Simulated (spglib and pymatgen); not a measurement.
# ErMoBrO$_{4}$: one structure

This cell was written in a non-standard basis with a shifted origin.

```cif
data_Br4Er4Mo4O16
_chemical_formula_sum 'Br4 Er4 Mo4 O16'
_space_group_name_H-M_alt 'P 1'
_space_group_IT_number 1
_cell_length_a 7.24498
_cell_length_b 14.59770
_cell_length_c 9.66535
_cell_angle_alpha 51.965
_cell_angle_beta 134.379
_cell_angle_gamma 98.774
loop_
_space_group_symop_operation_xyz
  'x, y, z'
loop_
_atom_site_label
_atom_site_type_symbol
_atom_site_fract_x
_atom_site_fract_y
_atom_site_fract_z
_atom_site_occupancy
Br1 Br 0.98389 0.35403 0.30878 1
Br2 Br 0.07169 0.31743 0.96238 1
Br3 Br 0.74469 0.85433 0.35548 1
Br4 Br 0.31089 0.81713 0.91568 1
Er1 Er 0.03249 0.10403 0.98168 1
Er2 Er 0.79559 0.60493 0.51788 1
Er3 Er 0.02309 0.56743 0.28948 1
Er4 Er 0.25999 0.06653 0.75328 1
Mo1 Mo 0.47579 0.46953 0.27038 1
Mo2 Mo 0.57979 0.20193 0.00078 1
Mo3 Mo 0.71819 0.96343 0.73448 1
Mo4 Mo 0.33739 0.70803 0.53668 1
O1 O 0.71909 0.13463 0.96658 1
O2 O 0.33649 0.53683 0.30458 1
O3 O 0.63569 0.29283 0.51468 1
O4 O 0.76139 0.51833 0.35228 1
O5 O 0.91299 0.78483 0.01628 1
O6 O 0.29419 0.15313 0.91888 1
O7 O 0.51249 0.03613 0.71348 1
O8 O 0.58819 0.66383 0.85008 1
O9 O 0.54309 0.63533 0.55768 1
O10 O 0.96199 0.03883 0.77818 1
O11 O 0.09359 0.63263 0.49298 1
O12 O 0.19179 0.54223 0.92668 1
O13 O 0.46739 0.00763 0.42108 1
O14 O 0.86379 0.12923 0.34448 1
O15 O 0.41989 0.37863 0.75648 1
O16 O 0.14259 0.88663 0.25488 1
```

Determine the space group and list the independent atoms.

Triclinic, point group -1, Pearson symbol aP28; the primitive cell holds 28 atoms. Sites, in one of the equivalent choices of origin:

Space group P-1 (No. 2); a = 6.925 Å, b = 7.245 Å, c = 10.929 Å, α = 104.37°, β = 107.57°, γ = 94.02°

```json
[
 {"atom": "Er", "site": "2i", "symmetry": "1", "x": "0.6515", "y": "0.1145", "z": "0.7308"},
 {"atom": "Er", "site": "2i", "symmetry": "1", "x": "0.6144", "y": "0.3414", "z": "0.2317"},
 {"atom": "Mo", "site": "2i", "symmetry": "1", "x": "0.2686", "y": "0.1868", "z": "0.8662"},
 {"atom": "Mo", "site": "2i", "symmetry": "1", "x": "0.2266", "y": "0.4085", "z": "0.3723"},
 {"atom": "Br", "site": "2i", "symmetry": "1", "x": "0.7385", "y": "0.0030", "z": "0.4814"},
 {"atom": "Br", "site": "2i", "symmetry": "1", "x": "0.8085", "y": "0.2829", "z": "0.0183"},
 {"atom": "O", "site": "2i", "symmetry": "1", "x": "0.3362", "y": "0.2712", "z": "0.0429"},
 {"atom": "O", "site": "2i", "symmetry": "1", "x": "0.0024", "y": "0.8729", "z": "0.2065"},
 {"atom": "O", "site": "2i", "symmetry": "1", "x": "0.6299", "y": "0.6397", "z": "0.2011"},
 {"atom": "O", "site": "2i", "symmetry": "1", "x": "0.6007", "y": "0.0169", "z": "0.1826"},
 {"atom": "O", "site": "2i", "symmetry": "1", "x": "0.0426", "y": "0.6541", "z": "0.6719"},
 {"atom": "O", "site": "2i", "symmetry": "1", "x": "0.2783", "y": "0.5932", "z": "0.2996"},
 {"atom": "O", "site": "2i", "symmetry": "1", "x": "0.3298", "y": "0.4955", "z": "0.5509"},
 {"atom": "O", "site": "2i", "symmetry": "1", "x": "0.3457", "y": "0.2084", "z": "0.2969"}
]
```

The structure is the DFT-relaxed one (GGA, GGA+U or r2SCAN) of Materials Project entry mp-1194158. Worked out with spglib and pymatgen to 0.01 Å.
